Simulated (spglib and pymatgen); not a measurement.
Simulated powder pattern, Co Kα, λ = 1.79026 Å (kinematic, ideal powder, no thermal factors, no anomalous dispersion; the 14 strongest lines at most, above 1 %, up to 2θ = 90°):

```csv
2θ (°),I/Imax (%)
35.12,15
40.75,100
41.31,94
41.62,87
42.91,12
50.77,97
60.66,36
66.82,23
67.26,20
68.60,13
74.22,17
82.76,15
88.88,21
89.48,18
```

Q: To which candidate does the pattern belong?
(A) Pr3Ni13B2, P6/mmm (No. 191), a = b = 5.0463 Å, c = 10.9598 Å, α = β = 90.00°, γ = 120.00°
(B) PrGa2Ni3, P-62m (No. 189), a = b = 8.8588 Å, c = 4.1010 Å, α = β = 90.00°, γ = 120.00°
(C) Pr12Ni6Pb, Im-3 (No. 204), a = b = c = 10.1436 Å, α = β = γ = 90.00°
(D) Pr2Ni3Ge5, Ibam (No. 72), a = 9.7889 Å, b = 11.7564 Å, c = 5.9345 Å, α = β = γ = 90.00°

A: D, Pr2Ni3Ge5, Ibam (No. 72), a = 9.7889 Å, b = 11.7564 Å, c = 5.9345 Å, α = β = γ = 90.00°

Other candidates: Pr3Ni13B2, DFT-relaxed, Materials Project mp-1188184; PrGa2Ni3, DFT-relaxed, Materials Project mp-1220050; Pr12Ni6Pb, DFT-relaxed, Materials Project mp-1210858.

Coordinates from mp-1188239 of the Materials Project (computed, not measured). Worked out with spglib and pymatgen to 0.01 Å.
